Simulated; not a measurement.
The program is run on TlCdBr3 (Pm-3m, 5 atoms in the cell), and the run fails. The aim is a self-consistent single point with DFT, PBE, plane waves, default PAW files.

Cell that was meant: a = 5.2339 Å, b = 5.2339 Å, c = 5.2339 Å, α = 90.00°, β = 90.00°, γ = 90.00°.

Part of the input:

Input for the program:
```yaml
    - [0.000000, 5.233913, 0.000000]
    - [0.000000, 0.000000, 5.233913]
  atoms:
    - { symbol: Tl, position_ang: [0.000000, 0.000000, 0.000000] }
    - { symbol: Cd, position_ang: [0.500001, 0.500001, 0.500001] }
    - { symbol: Br, position_ang: [0.000000, 0.500001, 0.500001] }
    - { symbol: Br, position_ang: [0.500001, 0.500001, 0.000000] }
    - { symbol: Br, position_ang: [0.500001, 0.000000, 0.500001] }
kpoints:
  mp_grid:
    grid: [5, 5, 5]
```

The program printed (abridged):

```
SCF iter   1: F=—  HF=-107833.071255 eV  |F-HF|=—  |Δ(HF+E_count)|=         —  Δρ=7.98e0  dr2=9.93e4  ethr=1.77e-3  ⟨swp⟩=93.0  Hψ=43631  notcnv=27  defer=375
all-band conjugate gradients solve this SCF's bands
preconditioner: auto → Resta (q_TF=auto, 2.319 Å⁻¹)
   [... lines left out ...]
SCF iter  14: F=—  HF=-22047.072322 eV  |F-HF|=—  |Δ(HF+E_count)|=   7.19e-5  Δρ=3.66e-5  dr2=2.38e-6  ethr=4.60e-7  ⟨swp⟩=3.6  Hψ=1311  notcnv=0  defer=19
SCF iter  15: F=—  HF=-22047.072555 eV  |F-HF|=—  |Δ(HF+E_count)|=   2.34e-4  Δρ=7.90e-6  dr2=5.68e-8  ethr=1.85e-10  ⟨swp⟩=31.8  Hψ=9849  notcnv=0
SCF iter  16: F=-22047.072555 eV  HF=-22047.072555 eV  |F-HF|=5.86e-10  |Δ(HF+E_count)|=   5.11e-8  Δρ=2.02e-6  dr2=2.94e-9  ethr=1.05e-10  ⟨swp⟩=6.6  Hψ=3559  notcnv=0
Error: refused after 16 iterations: one_centre_occupation = 1.09e1 (threshold 2.00e0); read on the Tl atom at site 0 (counted from 0), in its partial waves of l = 3. The loop had accepted its state. The figure is how many electrons the atom's PAW partial-wave expansion lays in one spin orbital inside its sphere. Of a state that the partial waves describe, at an atom whose sphere does not reach far into another's, it is at most what a level can hold: about one, and more with the corrected tetrahedra; the threshold leaves room over one. Most likely the run has filled a ghost state, a level that the dataset's projectors bind and the atom lacks (a dataset that is sound under one [...]
```

What is wrong, and how is it fixed?

The fault is this: fractional positions typed under position_ang. The same three numbers mean different points as fractional and as Cartesian coordinates. To fix it, make label and numbers agree, by changing either. The run ended without a result after 16 iterations.

The sound input it was made from differs as follows (other fixes are possible):
```diff
-    - { symbol: Tl, position_ang: [0.000000, 0.000000, 0.000000] }
-    - { symbol: Cd, position_ang: [0.500001, 0.500001, 0.500001] }
-    - { symbol: Br, position_ang: [0.000000, 0.500001, 0.500001] }
-    - { symbol: Br, position_ang: [0.500001, 0.500001, 0.000000] }
-    - { symbol: Br, position_ang: [0.500001, 0.000000, 0.500001] }
+    - { symbol: Tl, position: [0.000000, 0.000000, 0.000000] }
+    - { symbol: Cd, position: [0.500000, 0.500000, 0.500000] }
+    - { symbol: Br, position: [0.000000, 0.500000, 0.500000] }
+    - { symbol: Br, position: [0.500000, 0.500000, 0.000000] }
+    - { symbol: Br, position: [0.500000, 0.000000, 0.500000] }
```

With that input, the run converged in 6 iterations: free energy E − TS (on the zero of these files) -28051.7197 eV; gap on the k-point mesh 1.21 eV; pressure 6.53 GPa (DFT, PBE, plane waves, default PAW files).

On the sound input: the starting cell was generated: these elements placed on a structure prototype, without a prior relaxation; it need not be a known phase or ordering of this composition. Its lattice was rescaled by a random factor within 2.5 % of one. Spin-orbit coupling is off. With a pressure of about 7 GPa the cell is away from its equilibrium volume at this level. The program's pressure includes its estimate of the finite-basis (Pulay) stress.
